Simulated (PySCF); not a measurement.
Gas-phase reaction: Si2H6 → SiH2 + SiH4

Computed with PySCF and rigid-rotor harmonic-oscillator thermochemistry at 1 bar. † marks an energy on the PBE0/def2-TZVP geometry and frequencies; other levels use their own. MP2 and CCSD(T) freeze the core. 6-31G* has spherical d functions here. All species are closed-shell singlets. B3LYP is the form with VWN-RPA correlation. MP2 isn't extrapolated to the basis-set limit; its ΔH°(298 K) is 224.3 kJ in def2-SVP and 232.8 kJ in def2-TZVPP. CCSD(T) isn't extrapolated to the basis-set limit; its ΔH°(298 K) is 208.2 kJ in def2-SVP and 219.1 kJ in def2-TZVPP. The harmonic model lacks anharmonicity and excited electronic states, which grow with temperature; levels with a mode under 35 cm⁻¹ are left out. Internal rotation in Si2H6 is treated as a harmonic vibration of one conformer, which makes the entropy rough.

ΔH° and ΔS° at 298 K: B3LYP/6-31G* 214 kJ, 139 J/K; BLYP/def2-TZVP† 201 kJ, 138 J/K; CCSD(T)/def2-SVP† 208 kJ, 138 J/K; HF/def2-TZVP† 201 kJ, 138 J/K; M06-2X/def2-TZVP† 220 kJ, 138 J/K; MP2/def2-SVP† 224 kJ, 138 J/K.

Problem. With the heat capacities included, give log10 K (1 bar) at 600, 800, 1000, 1800, 2000 K from B3LYP/6-31G*, BLYP/def2-TZVP†, CCSD(T)/def2-SVP†, HF/def2-TZVP†, M06-2X/def2-TZVP†, MP2/def2-SVP†.

Solution. 
```json
[
 {"T (K)": "600", "B3LYP/6-31G*": "-11.5", "BLYP/def2-TZVP†": "-10.4", "CCSD(T)/def2-SVP†": "-11.0", "HF/def2-TZVP†": "-10.4", "M06-2X/def2-TZVP†": "-12.1", "MP2/def2-SVP†": "-12.4"},
 {"T (K)": "800", "B3LYP/6-31G*": "-6.9", "BLYP/def2-TZVP†": "-6.1", "CCSD(T)/def2-SVP†": "-6.5", "HF/def2-TZVP†": "-6.1", "M06-2X/def2-TZVP†": "-7.3", "MP2/def2-SVP†": "-7.6"},
 {"T (K)": "1000", "B3LYP/6-31G*": "-4.2", "BLYP/def2-TZVP†": "-3.5", "CCSD(T)/def2-SVP†": "-3.9", "HF/def2-TZVP†": "-3.5", "M06-2X/def2-TZVP†": "-4.5", "MP2/def2-SVP†": "-4.7"},
 {"T (K)": "1800", "B3LYP/6-31G*": "0.5", "BLYP/def2-TZVP†": "0.8", "CCSD(T)/def2-SVP†": "0.6", "HF/def2-TZVP†": "0.8", "M06-2X/def2-TZVP†": "0.3", "MP2/def2-SVP†": "0.2"},
 {"T (K)": "2000", "B3LYP/6-31G*": "1.1", "BLYP/def2-TZVP†": "1.4", "CCSD(T)/def2-SVP†": "1.2", "HF/def2-TZVP†": "1.4", "M06-2X/def2-TZVP†": "0.8", "MP2/def2-SVP†": "0.7"}
]
```
